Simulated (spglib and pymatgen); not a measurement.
# CaGe2 in P-3m1

Space group P-3m1 (No. 164); a = 4.0172 Å, b = 4.0172 Å, c = 4.9419 Å, α = 90.00°, β = 90.00°, γ = 120.00°

```json
[
 {"atom": "Ca", "site": "1a", "symmetry": "-3m.", "x": "0.0000", "y": "0.0000", "z": "0.0000"},
 {"atom": "Ge", "site": "2d", "symmetry": "3m.", "x": "0.3333", "y": "0.6667", "z": "0.3961"}
]
```

Question: How many optical modes are there at Γ, of which symmetry, and which show in IR and Raman spectra?

Answer: Point group -3m, 3 atoms in the primitive cell, 9 modes. Γ = A1g + Eg + 2A2u + 2Eu. Acoustic: A2u + Eu. IR active: A2u + Eu. Raman active: A1g + Eg. Silent: none. (Labels as in phonopy's character tables, standard setting.)

Question: State what symmetry allows for the dielectric, piezoelectric and elastic tensors.

Answer: Point group: -3m
Centre of inversion: yes
Chiral (Sohncke) group: no
Spontaneous polarisation: forbidden
Dielectric tensor: 2 independent; non-zero ε11, ε22, ε33
Piezoelectric tensor: all zero
Elastic tensor: 6 independent; non-zero C11, C12, C13, C14, C22, C23, C24, C33, C44, C55, C56, C66

(Cartesian frame: a along x, b in the xy plane; Voigt indices.)

Structure: Materials Project mp-1009654, relaxed with DFT. By spglib and pymatgen, symprec 0.01 Å.
